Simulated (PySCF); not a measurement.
Ligands exchanged one at a time, Ge Br-OCH3. All species are isolated molecules in the gas phase. One relaxed conformer stands for each flexible species; it need not be the lowest. Strings in code marks are SMILES.

The four lowest singlet excitations (Tamm–Dancoff). These are PySCF with PBE0-D3(BJ)/def2-TZVP // PBE0-D3(BJ)/def2-SVP values and carry that method's errors. Excitations are Tamm–Dancoff values on a coarser integration grid. The basis has no diffuse functions, so Rydberg states are missing or too high.

```
state  energy (eV)  wavelength (nm)  oscillator strength
-----  -----------  ---------------  -------------------
S1            6.34              196                0.004
S2            6.34              195                0.004
S3            6.68              186                0.063
S4            6.73              184                0.042
```

Name which member gives these states.
A) `C[O][Ge]([Br])([O]C)[O]C`
B) `C[O][Ge]([O]C)([O]C)[O]C`
C) `[Br][Ge]([Br])([Br])[Br]`
D) `C[O][Ge]([Br])([Br])[O]C` (C–O–Ge–Br torsion -179°, Br–Ge–O–C torsion 63°)

A, `C[O][Ge]([Br])([O]C)[O]C`
